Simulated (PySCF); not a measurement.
Gas-phase reaction: 2 BH2 + N2 ⇌ 2 HBNH

Computed with PySCF and rigid-rotor harmonic-oscillator thermochemistry at 1 bar. S°(298 K) at PBE0/def2-TZVP differs from the NASA 1993 table for BH2 (+14 J/mol/K); whether the harmonic model or the table's entry is off was not settled. † marks an energy on the PBE0/def2-TZVP geometry and frequencies; other levels use their own. MP2 and CCSD(T) freeze the core. 6-31G* has spherical d functions here. Open shells (unrestricted): BH2 (multiplicity 2); the rest are closed-shell singlets. B3LYP is the form with VWN-RPA correlation. HBNH: computed as isolated molecules; such fragments, hydroxides, amides, oligomers or adducts are transient or little studied in the gas. MP2 isn't extrapolated to the basis-set limit; its ΔH°(298 K) is -534.1 kJ in def2-SVP and -543.3 kJ in def2-TZVPP. CCSD(T) isn't extrapolated to the basis-set limit; its ΔH°(298 K) is -521.5 kJ in def2-SVP and -524.1 kJ in def2-TZVPP. The harmonic model lacks anharmonicity and excited electronic states, which grow with temperature; levels with a mode under 35 cm⁻¹ are left out.

ΔH° and ΔS° at 298 K: B3LYP/def2-TZVP† -543 kJ, -160 J/K; CCSD(T)/def2-SVP† -521 kJ, -160 J/K; HF/6-31G* -331 kJ, -165 J/K; M06-2X/def2-TZVP† -543 kJ, -160 J/K; MP2/def2-TZVPP† -543 kJ, -160 J/K.

Question: With the heat capacities included, give log10 K (1 bar) at 600, 1000, 1400, 1600, 2500 K from B3LYP/def2-TZVP†, CCSD(T)/def2-SVP†, HF/6-31G*, M06-2X/def2-TZVP†, MP2/def2-TZVPP†.

Answer: 
```tsv
T (K)	B3LYP/def2-TZVP†	CCSD(T)/def2-SVP†	HF/6-31G*	M06-2X/def2-TZVP†	MP2/def2-TZVPP†
600	38.9	37.1	20.1	39.0	39.0
1000	20.1	19.0	8.7	20.1	20.1
1400	12.1	11.3	3.8	12.1	12.1
1600	9.7	9.0	2.3	9.7	9.7
2500	3.5	3.1	-1.4	3.5	3.5
```
